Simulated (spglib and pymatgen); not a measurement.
**EuIn4Ni: a form to analyse**

Space group Cmcm (No. 63); a = 4.5393 Å, b = 17.0413 Å, c = 7.2595 Å, α = β = γ = 90.00°

| atom | site | symmetry | x | y | z |
|---|---|---|---|---|---|
| Eu | 4c | m2m | 0.0000 | 0.1219 | 0.2500 |
| In | 8f | m.. | 0.0000 | 0.3097 | 0.0487 |
| In | 4c | m2m | 0.0000 | 0.0728 | 0.7500 |
| In | 4b | 2/m.. | 0.0000 | 0.5000 | 0.0000 |
| Ni | 4c | m2m | 0.0000 | 0.2231 | 0.7500 |

Question: Which reflections appear in the electron diffraction pattern down [1 -1 0]?

Answer: one of each Friedel pair, out to 0.72 1/Å (kinematic intensities, thin crystal, no double diffraction; above 0.5 % of the strongest):

| hkl | g (1/Å) | d (Å) | I (%) |
|---|---|---|---|
| 111 | 0.266 | 3.754 | 1.5 |
| 1 1 -1 | 0.266 | 3.754 | 1.5 |
| 002 | 0.275 | 3.630 | 0.6 |
| 112 | 0.358 | 2.796 | 100 |
| 1 1 -2 | 0.358 | 2.796 | 100 |
| 220 | 0.456 | 2.193 | 0.9 |
| 113 | 0.472 | 2.119 | 16 |
| 1 1 -3 | 0.472 | 2.119 | 16 |
| 004 | 0.551 | 1.815 | 84 |
| 114 | 0.596 | 1.677 | 1.3 |
| 1 1 -4 | 0.596 | 1.677 | 1.3 |
| 223 | 0.615 | 1.625 | 5.5 |
| 2 2 -3 | 0.615 | 1.625 | 5.5 |
| 224 | 0.715 | 1.398 | 0.8 |
| 2 2 -4 | 0.715 | 1.398 | 0.8 |

The structure is the DFT-relaxed one (GGA, GGA+U or r2SCAN) of Materials Project entry mp-1103002. Worked out with spglib and pymatgen to 0.01 Å.
